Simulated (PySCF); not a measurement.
Gas-phase reaction: 4 SiHCl₂ ⇌ 2 SiHCl₃ + 2 SiCl + H₂

Computed with PySCF and rigid-rotor harmonic-oscillator thermochemistry at 1 bar. † marks an energy on the PBE0/def2-TZVP geometry and frequencies. CCSD(T) freezes the core. Open shells (unrestricted): SiHCl₂ (multiplicity 2), SiCl (multiplicity 2); the rest are closed-shell singlets. Spin-orbit splitting is ignored; it lowers the true energy and changes the entropy of SiCl. B3LYP is the form with VWN-RPA correlation. SiHCl₂: computed as isolated molecules; such fragments, hydroxides, amides, oligomers or adducts are transient or little studied in the gas. CCSD(T) isn't extrapolated to the basis-set limit.

| level | ΔH°(298 K), kJ |
|---|---|
| B3LYP/def2-TZVP† | -67 |
| CCSD(T)/def2-TZVPP† | … |
| HF/def2-TZVP† | … |
| PBE0/def2-QZVP† | -37 |
| ωB97M-V/def2-TZVP† | -104 |

Task: Fill in the missing entries.

Result: 
- CCSD(T)/def2-TZVPP†, ΔH°(298 K), kJ: -96
- HF/def2-TZVP†, ΔH°(298 K), kJ: -14
